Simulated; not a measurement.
A self-consistent single point of the (100) slab of MgSe (cut from a parent of space group no. 225; 8 atoms in the cell) with the unnamed code.

Level of theory: PBE (plane waves, PAW; the unnamed code).

```
MgSe
1.0
    3.88011     0.00000     0.00000
   -3.88011     3.88011     0.00000
    0.00000     0.00000    22.23090
Mg Se
4 4
Direct
  0.00000   0.00000   0.43829
  0.00000   0.50000   0.31488
  0.00000   0.00000   0.68512
  0.00000   0.50000   0.56171
  0.00000   0.00000   0.31488
  0.00000   0.50000   0.43829
  0.00000   0.00000   0.56171
  0.00000   0.50000   0.68512
```

Reference input (self-consistent single point, DFT, PBE, plane waves, default PAW files): basis.ecutwfc = 420 eV; kpoints.mp_grid.grid = 7 7 1; hamiltonian.xc = pbe; hamiltonian.pseudopotentials = {kind: paw} (the program's default PAW files); scf.occupations.method = fermi_dirac; scf.occupations.width = 0.02 eV. This run's input differs from it in these lines:

Input for the unnamed code:
```diff
@@ -15,3 +15,3 @@
 basis:
-  ecutwfc: 420.0 eV
+  ecutwfc: 210.0 eV
 kpoints:
```

Output (repeated stretches shortened):

```
SCF iter   1: F=—  HF=-29569.525336 eV  |F-HF|=—  |Δ(HF+E_count)|=         —  Δρ=1.00e-2  dr2=8.53e-2  ethr=1.77e-3  ⟨swp⟩=8.0  Hψ=2526  notcnv=0  defer=2
all-band conjugate gradients solve this SCF's bands
preconditioner: auto → Resta (q_TF=auto, 2.245 Å⁻¹)
SCF iter   2: F=—  HF=-29568.017596 eV  |F-HF|=—  |Δ(HF+E_count)|=    1.51e0  Δρ=5.07e-3  dr2=7.40e-2  ethr=8.20e-5  ⟨swp⟩=3.2  Hψ=1473  notcnv=0  defer=40
   [... lines left out ...]
SCF iter   6: F=—  HF=-29567.852259 eV  |F-HF|=—  |Δ(HF+E_count)|=   1.24e-4  Δρ=6.54e-5  dr2=2.90e-5  ethr=3.32e-7  ⟨swp⟩=2.0  Hψ=711  notcnv=0  defer=40
SCF iter   7: F=—  HF=-29567.851693 eV  |F-HF|=—  |Δ(HF+E_count)|=   5.67e-4  Δρ=2.33e-5  dr2=6.27e-6  ethr=2.79e-8  ⟨swp⟩=2.0  Hψ=1198  notcnv=0  defer=40
SCF iter   8: F=—  HF=-29567.851693 eV  |F-HF|=—  |Δ(HF+E_count)|=   1.15e-7  Δρ=6.66e-6  dr2=2.66e-7  ethr=6.03e-9  ⟨swp⟩=2.0  Hψ=737  notcnv=0  defer=40
SCF iter   9: F=-29567.851703 eV  HF=-29567.851703 eV  |F-HF|=2.54e-7  |Δ(HF+E_count)|=   9.94e-6  Δρ=8.88e-7  dr2=3.89e-9  ethr=9.62e-11  ⟨swp⟩=15.1  Hψ=2851  notcnv=0
SCF 1 converged in 9 iterations: F = -29567.851703 eV  dr2 = 3.89e-9
Free energy (F): -29567.851703 eV
Internal energy: -29567.851703 eV  (E = F + TS)
E sigma→0 (E₀):  -29567.851703 eV
Fermi energy:    2.220385 eV
--- Forces (eV/Å), atoms counted from 1 ---
  atom   1  Mg    -0.00000000     0.00000000    -0.08260981
  atom   2  Mg    -0.00000000     0.00000000     0.56095859
  atom   3  Mg     0.00000000     0.00000000    -0.56095859
  atom   4  Mg     0.00000000     0.00000000     0.08260981
  atom   5  Se     0.00000000     0.00000000    -0.53417649
  atom   6  Se     0.00000000     0.00000000    -0.04076275
  atom   7  Se    -0.00000000     0.00000000     0.04076275
  atom   8  Se    -0.00000000     0.00000000     0.53417649
--- Stress (GPa, compression-positive) ---
       -0.691122       0.000000      -0.000000
        0.000000      -0.691122      -0.000000
       -0.000000      -0.000000       0.164448
  P = ⅓ Tr σ = -0.4059 GPa (-4.059 kbar)
  The stress holds the Pulay correction. Without it, at fixed plane waves, as pw.x and ABINIT print it: P = -34.2646 GPa
```

The run converged in 9 iterations. Against the reference run the free energy goes up by 1.61 eV/atom, the largest force stays at 0.561 eV/Å and the gap on the mesh goes from 1.996 to 2.015 eV.

The starting cell has typed, rounded lattice constants, without a prior relaxation at this level. The slab is cut from that crystal, and its faces are unrelaxed. Its lattice was rescaled by up to half a per cent. Spin polarisation is off, though cut faces can carry moments; a gap of a slab can lie between surface states. The cutoff lies below the one recommended for these files.
